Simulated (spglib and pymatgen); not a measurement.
Space group C2/m (No. 12); a = 11.160 Å, b = 4.768 Å, c = 7.707 Å, α = 90.00°, β = 132.58°, γ = 90.00°

```
atom  site  symmetry       x       y       z
----  ----  --------  ------  ------  ------
Eu      4i         m  0.0398  0.5000  0.2946
Zn      4i         m  0.1549  0.0000  0.7012
In      4i         m  0.1716  0.0000  0.1138
```

How many optical modes are there at Γ, of which symmetry, and which show in IR and Raman spectra?

Point group 2/m, 6 atoms in the primitive cell, 18 modes. Γ = 6Ag + 3Bg + 3Au + 6Bu. Acoustic: Au + 2Bu. IR active: 2Au + 4Bu. Raman active: 6Ag + 3Bg. Silent: none. (Labels as in phonopy's character tables, standard setting.)

Coordinates from mp-1225425 of the Materials Project (computed, not measured). (spglib and pymatgen; tolerance 0.01 Å.)
